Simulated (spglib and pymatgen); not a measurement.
An unreduced description of a crystal follows.

```yaml
crystal:
  lattice:
    - [-2.29267, -8.24658, 7.57421]
    - [-9.70645, -0.11040, -0.99921]
    - [-6.17889, -7.49408, 2.36090]
  atoms:
    - { symbol: Cu, position: [0.57780, 0.10448, 0.99933] }
    - { symbol: Cu, position: [0.29934, 0.67830, 0.37909] }
    - { symbol: Cu, position: [0.62422, 0.00318, 0.55421] }
    - { symbol: Cu, position: [0.25292, 0.77960, 0.82421] }
    - { symbol: Pr, position: [0.10080, 0.24376, 0.22638] }
    - { symbol: Pr, position: [0.99726, 0.14022, 0.82992] }
    - { symbol: Pr, position: [0.77634, 0.53902, 0.15204] }
    - { symbol: Pr, position: [0.87988, 0.64256, 0.54850] }
    - { symbol: S, position: [0.25444, 0.11826, 0.37195] }
    - { symbol: S, position: [0.62270, 0.66452, 0.00647] }
    - { symbol: S, position: [0.80348, 0.66730, 0.32291] }
    - { symbol: S, position: [0.51117, 0.05182, 0.84113] }
    - { symbol: S, position: [0.07366, 0.11548, 0.05551] }
    - { symbol: S, position: [0.74127, 0.28192, 0.11103] }
    - { symbol: S, position: [0.13587, 0.50086, 0.26739] }
    - { symbol: S, position: [0.36597, 0.73096, 0.53729] }
```

Task: Determine the space group and list the independent atoms.

Result: Monoclinic, point group 2/m, Pearson symbol mP16; the primitive cell holds 16 atoms. Sites, in one of the equivalent choices of origin:

Space group P2₁/c (No. 14); a = 6.546 Å, b = 7.237 Å, c = 6.895 Å, α = 90.00°, β = 97.72°, γ = 90.00°

| atom | site | symmetry | x | y | z |
|---|---|---|---|---|---|
| Pr | 4e | 1 | 0.1901 | 0.4482 | 0.3006 |
| Cu | 4e | 1 | 0.5739 | 0.3376 | 0.0506 |
| S | 4e | 1 | 0.9110 | 0.2745 | 0.0014 |
| S | 4e | 1 | 0.4122 | 0.1150 | 0.2245 |

The structure is the DFT-relaxed one (GGA, GGA+U or r2SCAN) of Materials Project entry mp-16684. (spglib and pymatgen; tolerance 0.01 Å.)
